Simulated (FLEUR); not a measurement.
# Magnetic state of Mn3IrN from several starts, part 3 of 3

Wanted: the moments of Mn3IrN and the energy of each order that was tried.

FLEUR MaX-R8.1; PBE; all-electron FLAPW, Dirac cores, scalar-relativistic bands.

So far. Step 4 (Run 3 (no spin polarisation)): It lies 180 meV a seeded atom over the first start. Step 5 (A faulty input): The target is far beyond the moments that this cell's electrons form.

## 7. Spin–orbit coupling, moments along [001]

Level of this step: PBE; all-electron FLAPW, Dirac cores, scalar-relativistic bands with spin-orbit coupling (FLEUR).

Spin–orbit coupling ties the spins to the lattice and lets orbital moments form.

A new self-consistent run of the start ferri ++-, with the moments along z.

File inp.xml:

```
<?xml version="1.0" encoding="UTF-8" standalone="no"?>
<fleurInput fleurInputVersion="0.39">
   <comment>
      Mn3IrN
   </comment>
   <calculationSetup>
      <cutoffs Kmax="4.4" Gmax="13.2" GmaxXC="13.2" numbands="165"/>
      <scfLoop itmax="90" minDistance="0.00002" maxIterBroyd="15" imix="Anderson" alpha="0.05" precondParam="0.0" spinf="2.0" sdNocoIR="T"/>
      <coreElectrons ctail="T" frcor="F" kcrel="0" coretail_lmax="0"/>
      <xcFunctional name="pbe" relativisticCorrections="F"/>
      <magnetism jspins="2"/>
      <soc l_soc="T" theta="0.0" phi="0.0" spav="F"/>
      <expertModes spex="0" secvar="F"/>
      <geometryOptimization l_f="F" forcealpha="1.0" forcemix="BFGS" epsdisp="0.00001" epsforce="0.00001"/>
      <ldaU l_linMix="F" mixParam="0.05" spinf="1.0"/>
   </calculationSetup>
   <cell>
      <bzIntegration valenceElectrons="65.0" mode="hist" fermiSmearingEnergy="0.00110248">
         <kPointListSelection listName="default-1"/>
         <xi:include xmlns:xi="http://www.w3.org/2001/XInclude" href="kpts.xml"> </xi:include>
      </bzIntegration>
      <xi:include xmlns:xi="http://www.w3.org/2001/XInclude" href="sym.xml"> </xi:include>
      <bulkLattice scale="1.0">
         <bravaisMatrix>
            <row-1>    7.3944983255597991     0.0000000000000000     0.0000000000000000</row-1>
            <row-2>    0.0000000000000000     7.3944983255597991     0.0000000000000000</row-2>
            <row-3>    0.0000000000000000     0.0000000000000000     7.3944983255597991</row-3>
         </bravaisMatrix>
      </bulkLattice>
   </cell>
   <atomSpecies>
      <species name="Manganese 3.501" element="Mn" atomicNumber="25">
         <mtSphere radius="2.3" gridPoints="761" logIncrement="0.016"/>
         <atomicCutoffs lmax="8" lnonsphr="6"/>
         <electronConfig flipSpins="F">
            <coreConfig>(1s1/2) (2s1/2) (2p1/2) (2p3/2)</coreConfig>
            <valenceConfig>(3s1/2) (3p1/2) (3p3/2) (4s1/2) (3d3/2) (3d5/2)</valenceConfig>
            <stateOccupation state="(3d3/2)" spinUp="1.2505" spinDown="0.7495"/>
            <stateOccupation state="(3d5/2)" spinUp="3.0" spinDown="0.0"/>
         </electronConfig>
         <energyParameters s="4" p="4" d="3" f="4"/>
         <lo type="SCLO" l="0" n="3" eDeriv="0"/>
         <lo type="SCLO" l="1" n="3" eDeriv="0"/>
      </species>
      <species name="Manganese -3.501" element="Mn" atomicNumber="25">
         <mtSphere radius="2.3" gridPoints="761" logIncrement="0.016"/>
         <atomicCutoffs lmax="8" lnonsphr="6"/>
         <electronConfig flipSpins="F">
            <coreConfig>(1s1/2) (2s1/2) (2p1/2) (2p3/2)</coreConfig>
            <valenceConfig>(3s1/2) (3p1/2) (3p3/2) (4s1/2) (3d3/2) (3d5/2)</valenceConfig>
            <stateOccupation state="(3d3/2)" spinUp="0.7495" spinDown="1.2505"/>
            <stateOccupation state="(3d5/2)" spinUp="0.0" spinDown="3.0"/>
         </electronConfig>
         <energyParameters s="4" p="4" d="3" f="4"/>
         <lo type="SCLO" l="0" n="3" eDeriv="0"/>
         <lo type="SCLO" l="1" n="3" eDeriv="0"/>
      </species>
      <species name="Iridium (Ir)" element="Ir" atomicNumber="77">
         <mtSphere radius="2.79" gridPoints="923" logIncrement="0.015"/>
         <atomicCutoffs lmax="10" lnonsphr="8"/>
         <electronConfig flipSpins="F">
            <coreConfig>(1s1/2) (2s1/2) (2p1/2) (2p3/2) (3s1/2) (3p1/2) (3p3/2) (4s1/2) (3d3/2) (3d5/2) (4p1/2) (4p3/2) (5s1/2) (4d3/2) (4d5/2) (4f5/2) (4f7/2)</coreConfig>
            <valenceConfig>(5p1/2) (5p3/2) (6s1/2) (5d3/2) (5d5/2)</valenceConfig>
            <stateOccupation state="(5d3/2)" spinUp="1.400000" spinDown="1.400000"/>
            <stateOccupation state="(5d5/2)" spinUp="2.100000" spinDown="2.100000"/>
         </electronConfig>
         <energyParameters s="6" p="6" d="5" f="5"/>
         <lo type="SCLO" l="1" n="5" eDeriv="0"/>
      </species>
      <species name="Nitrogen (N)" element="N" atomicNumber="7">
         <mtSphere radius="1.3" gridPoints="431" logIncrement="0.024"/>
         <atomicCutoffs lmax="6" lnonsphr="4"/>
         <electronConfig flipSpins="F">
            <coreConfig>(1s1/2)</coreConfig>
            <valenceConfig>(2s1/2) (2p1/2) (2p3/2)</valenceConfig>
            <stateOccupation state="(2p1/2)" spinUp="0.500000" spinDown="0.500000"/>
            <stateOccupation state="(2p3/2)" spinUp="1.000000" spinDown="1.000000"/>
         </electronConfig>
         <energyParameters s="2" p="2" d="3" f="4"/>
      </species>
   </atomSpecies>
   <atomGroups>
      <atomGroup species="Manganese 3.501">
         <relPos label="                   1">.0000000000 1.000/2.000 1.000/2.000</relPos>
         <relPos label="                   2">1.000/2.000 .0000000000 1.000/2.000</relPos>
         <force calculate="T" relaxXYZ="TTT"/>
      </atomGroup>
      <atomGroup species="Manganese -3.501">
         <relPos label="                   3">1.000/2.000 1.000/2.000 .0000000000</relPos>
         <force calculate="T" relaxXYZ="TTT"/>
      </atomGroup>
      <atomGroup species="Iridium (Ir)">
         <relPos label="                   4">.0000000000 .0000000000 .0000000000</relPos>
         <force calculate="T" relaxXYZ="TTT"/>
      </atomGroup>
      <atomGroup species="Nitrogen (N)">
         <relPos label="                   5">1.000/2.000 1.000/2.000 1.000/2.000</relPos>
         <force calculate="T" relaxXYZ="TTT"/>
      </atomGroup>
   </atomGroups>
   <output dos="F" band="F" slice="F">
      <bandDOS minEnergy="-.5*Htr" maxEnergy="0.5*Htr" sigma="0.015" storeEVData="T"/>
      <plotting iplot="0" polar="F">
         <plot TwoD="T" vec1="  1.0  0.0  0.0" vec2="  0.0  1.0  0.0" vec3="  0.0  0.0  1.0" zero="  0.0  0.0  0.0" file="plot"/>
      </plotting>
      <moessbauerParams electricFieldGradient="F" isomerShift="F" coreHyperfine="F" valenceHyperfine="F"/>
   </output>
</fleurInput>
```

File crystal.txt:

```
Mn3IrN
&input film=F cartesian=F /
3.91300000000  0.00000000000  0.00000000000
0.00000000000  3.91300000000  0.00000000000
0.00000000000  0.00000000000  3.91300000000
1.8897261246
1.0 1.0 1.0

5
25 0.00000000000  0.50000000000  0.50000000000 : 3.501
25 0.50000000000  0.00000000000  0.50000000000 : 3.501
25 0.50000000000  0.50000000000  0.00000000000 : -3.501
77 0.00000000000  0.00000000000  0.00000000000
7 0.50000000000  0.50000000000  0.50000000000

&soc 0.0000000 0.0000000 /
&kpt div1=8 div2=8 div3=8 gamma=T /
```

Command:

```console
$ OMP_NUM_THREADS=1 inpgen -f crystal.txt > inpgen.log  # inp.xml is then edited as shown
$ OMP_NUM_THREADS=1 mpirun -n 4 fleur_MPI > fleur.log
```

The log of the run:

```text
[banner, memory and clock lines left out]
Welcome to FLEUR        (www.flapw.de)
      MaX-Release 8.1          (www.max-centre.eu)

 ========== k-point set info ==========
 Selected k-point list: default-1
 k-point list type: mesh
 0 x 0 x 0
 Number of k points: 92

 [... set-up left out ...]
 Iteration:     1   Distance:      22.61542336 me/bohr^3
 Iteration:     2   Distance:      18.94547572 me/bohr^3
 Iteration:     3   Distance:       9.33626109 me/bohr^3
 Iteration:     4   Distance:       7.89315871 me/bohr^3
 Iteration:     5   Distance:       6.59636353 me/bohr^3
 Iteration:     6   Distance:       4.34658741 me/bohr^3
 Iteration:     7   Distance:       3.71866963 me/bohr^3
 Iteration:     8   Distance:       3.31530296 me/bohr^3
 Iteration:     9   Distance:       1.38733863 me/bohr^3
 Iteration:    10   Distance:       1.46429929 me/bohr^3
[... 15 iterations left out ...]
 Iteration:    26   Distance:       0.00068617 me/bohr^3
 Iteration:    27   Distance:       0.00092190 me/bohr^3
 Iteration:    28   Distance:       0.00032092 me/bohr^3
 Iteration:    29   Distance:       0.00012260 me/bohr^3
 Iteration:    30   Distance:       0.00011947 me/bohr^3
 Iteration:    31   Distance:       0.00011531 me/bohr^3
 Iteration:    32   Distance:       0.00004749 me/bohr^3
 Iteration:    33   Distance:       0.00003361 me/bohr^3
 Iteration:    34   Distance:       0.00002567 me/bohr^3
 Iteration:    35   Distance:       0.00001029 me/bohr^3

 ********************************************************************
 Run finished successfully
 Stop message:
   all done
 ********************************************************************

--- out.xml (last complete iteration) ---
<iteration numberForCurrentRun="   35" overallNumber="   35">
         [... left out ...]
         <bandgap value="0.0000000000" units="eV"/>
         <sumValenceSingleParticleEnergies value="-30.6382230037" units="Htr"/>
         <FermiEnergy value="0.5313282393" units="Htr"/>
         [... left out ...]
         <magneticMomentsInMTSpheres units="muBohr">
            <globalMagMoment atomType="1" vec="0.00000   0.00000   2.78417"/>
            <globalMagMoment atomType="2" vec="0.00000   0.00000  -2.82483"/>
            <globalMagMoment atomType="3" vec="0.00000   0.00000   0.09321"/>
            <globalMagMoment atomType="4" vec="0.00000   0.00000  -0.00700"/>
         </magneticMomentsInMTSpheres>
         <orbitalMomentsInMTSpheres units="muBohr">
            <globalMagMoment atomType="1" vec="0.00000   0.00000   0.04149"/>
            <globalMagMoment atomType="2" vec="0.00000   0.00000  -0.07948"/>
            <globalMagMoment atomType="3" vec="0.00000   0.00000   0.02451"/>
            <globalMagMoment atomType="4" vec="0.00000   0.00000   0.00224"/>
         </orbitalMomentsInMTSpheres>
         [... left out ...]
         <totalEnergy value="   -21388.9530904322" units="Htr">
            <sumOfEigenvalues value="   -12977.6671267148">
               <coreElectrons value="-12947.0289037111"/>
               <valenceElectrons value="-30.6382230037"/>
            </sumOfEigenvalues>
         [... left out ...]
            <freeEnergy value="-21388.9534836774"/>
            <extrapolationTo0K value="-21388.9532870548"/>
         </totalEnergy>
         <densityConvergence units="me/bohr^3">
            <chargeDensity spin="1" distance="0.0000075793"/>
            <chargeDensity spin="2" distance="0.0000064791"/>
            <overallChargeDensity distance="0.0000102854"/>
            <spinDensity distance="0.0000096467"/>
         </densityConvergence>
      </iteration>
```

Elapsed: 8.7 min, on 4 MPI ranks of Intel Xeon 6975P-C (Granite Rapids), shared host; peak memory 1.1 GiB; 35 min of CPU time.

Spin moment in the muffin-tin sphere by atom:

```csv
atom,spin moment in the muffin-tin sphere (μB)
Mn1,2.78
Mn2,2.78
Mn3,-2.82
Ir4,0.09
N5,-0.01
```

Read from the output:

```
free energy                                                       : -582023.0746 eV
program's band gap on this mesh (in a metal only a level spacing) : 0 eV
magnetization                                                     : 2.872 μB
final state                                                       : ferrimagnetic
orbital moment along the spin                                     : 0.07948 μB
```

Orbital moment in the sphere, along the spin axis by atom:

```csv
atom,"orbital moment in the sphere, along the spin axis (μB)"
Mn1,0.0415
Mn2,0.0415
Mn3,-0.0795
Ir4,0.0245
N5,0.0022
```

## 8. Outcome

```json
{
  "lowest state found": "ferrimagnetic (typed ferri ++-)",
  "largest site spin moment": "2.83 μB",
  "next finished state": "ferromagnetic, with opposed induced moments, 220 meV a seeded atom higher",
  "energy gained by spin polarisation": "400 meV a seeded atom",
  "orbital moment on the atom of largest spin, along its spin (spin–orbit run)": "0.0795 μB"
}
```

**Reading.** The lowest state found is ferrimagnetic, reached from the start ferri ++-, with moments up to 2.83 μB. The next finished state costs 220 meV a seeded atom. The orbital moment is parallel to the spin. Only 3 starts were tried; other patterns of signs, canted and longer-period orders were not.

[Logs and program files are shortened in this print: banners, set-up blocks, solver, clock and traceback lines can be left out without a mark of their own.]

[Logs are printed without paths, hosts, clocks, repeated set-up lines and the standing remarks that a program may print on its own settings, such as how far it seeks lower states.]

[Hosts, paths, dates, database ids (printed as entryN), source tags and the programs' standing remarks are cut or masked in the printed files.]

[Where a cell is said to come from a database of computed structures, the database is the Materials Project.]
